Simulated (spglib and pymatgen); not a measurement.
Simulated powder pattern, Cu Kα1, λ = 1.54056 Å (kinematic, ideal powder, no thermal factors, no anomalous dispersion; the 14 strongest lines at most, above 1 %, up to 2θ = 90°):

```csv
2θ (°),I/Imax (%)
17.29,50
17.88,39
20.01,34
22.84,97
22.88,100
26.61,85
30.57,31
39.58,49
40.43,53
40.67,71
40.79,38
41.71,44
41.73,70
42.21,36
```

To which candidate does the pattern belong?
(A) WO3, P4/nmm, origin choice 1 (No. 129), a = b = 5.3250 Å, c = 3.9445 Å, α = β = γ = 90.00°
(B) AlP, F-43m (No. 216), a = b = c = 5.4730 Å, α = β = γ = 90.00°
(C) WS2, P6₃/mmc (No. 194), a = b = 3.1842 Å, c = 12.9783 Å, α = β = 90.00°, γ = 120.00°
(D) Al4W, Cm (No. 8), a = 5.2377 Å, b = 17.6837 Å, c = 5.1986 Å, α = γ = 90.00°, β = 99.70°

D, Al4W, Cm (No. 8), a = 5.2377 Å, b = 17.6837 Å, c = 5.1986 Å, α = γ = 90.00°, β = 99.70°

Other candidates: WS2, DFT-relaxed, Materials Project mp-224; WO3, DFT-relaxed, Materials Project mp-19443; AlP, DFT-relaxed, Materials Project mp-1550.

Coordinates from mp-30336 of the Materials Project (computed, not measured). Analysis: spglib and pymatgen, 0.01 Å.
